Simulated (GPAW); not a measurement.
Density of states of CuCl (F-43m, 2 atoms in the cell).

```xyz
2
Lattice="0.0000 2.6541 2.6541 2.6541 0.0000 2.6541 2.6541 2.6541 0.0000" Properties=species:S:1:pos:R:3 pbc="T T T"
Cu     0.0000     0.0000     0.0000
Cl     1.3271     1.3271     1.3271
```

Level of theory: PBE, GPAW PAW datasets PBE (gpaw-data 1.0.1) (plane waves; GPAW).

SCF settings: mode = pw; ecut = 850 eV; xc = PBE; kpts = 11 11 11; mesh shift (steps) = 0 0 0; occupations.name = methfessel-paxton; occupations.width = 0.01 eV; occupations.order = 0; nbands = -4; convergence.bands = -2; symmetry.symmorphic = false; symmetry.tolerance = 0.0005; maxiter = 120. Keys of the DOS step: dos_kpts = 17 17 17; dos_width = 0.1 eV.

The starting cell has typed, rounded lattice constants, without a prior relaxation at this level. Its lattice was rescaled by a random factor within 2.5 % of one.

Total DOS (both spins), as means of the tabulated values in each energy bin; the zero is the program's Fermi level or highest filled level, and the curve is cut to this window:

```
E (eV) | states/eV/cell
    -7.75 |  0.07
    -7.25 | ######### 2.87
    -6.75 | #### 1.20
    -6.25 | ####### 2.20
    -5.75 | ################## 5.65
    -5.25 |  0.00
    -4.75 |  0.00
    -4.25 |  0.00
    -3.75 |  0.00
    -3.25 |  0.00
    -2.75 | # 0.37
    -2.25 | ############################## 9.19
    -1.75 | ################ 4.82
    -1.25 | ############### 4.50
    -0.75 | #### 1.10
    -0.25 |  0.00
     0.25 |  0.01
     0.75 |  0.05
     1.25 |  0.10
```

The gap on the SCF mesh is 0.65 eV.
